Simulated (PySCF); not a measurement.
One ligand Y is varied and pulled off as a radical: Zn(NH2)1–Y. All species are isolated molecules in the gas phase. One relaxed conformer stands for each flexible species; it need not be the lowest. Multiplicities are imposed; where one is given, others were not computed. Strings in code marks are SMILES.

The charge on the central atom (Mulliken) from two functionals at the same geometries (TPSS-D3(BJ)/def2-SVP), both in PySCF: PBE-D3(BJ)/def2-TZVP and B3LYP-D3(BJ)/def2-TZVP. B3LYP has the VWN-RPA correlation part, as in Gaussian. 

```csv
species,PBE-D3(BJ)/def2-TZVP (e)
ligand removed as a radical ([Zn(NH2)]),0.17
Y = Cl,0.43
Y = F ([Zn(NH2)(F)]),0.55
Y = Br ([Zn(NH2)(Br)]),0.40
Y = OH,0.40
Y = NH2 ([Zn(NH2)2]),0.35
Y = CH3 ([Zn(NH2)(CH3)]),0.33
Y = OCH3 ([Zn(NH2)(OCH3)]),0.39
Y = N(CH3)2 ([Zn(NH2)(N(CH3)2)]),0.20
Y = SH ([Zn(NH2)(SH)]),0.34
```

### Question
What does B3LYP-D3(BJ)/def2-TZVP give for each?

### Answer

- ligand removed as a radical ([Zn(NH2)]): 0.22
- Y = Cl: 0.51
- Y = F ([Zn(NH2)(F)]): 0.65
- Y = Br ([Zn(NH2)(Br)]): 0.47
- Y = OH: 0.52
- Y = NH2 ([Zn(NH2)2]): 0.46
- Y = CH3 ([Zn(NH2)(CH3)]): 0.42
- Y = OCH3 ([Zn(NH2)(OCH3)]): 0.51
- Y = N(CH3)2 ([Zn(NH2)(N(CH3)2)]): 0.32
- Y = SH ([Zn(NH2)(SH)]): 0.42
Over these rows, drawn at random from the members with no instability flagged (it was tested for open shells, ions and some series alone), PBE minus B3LYP-D3(BJ): mean -0.10 e, from -0.12 e to -0.04 e.
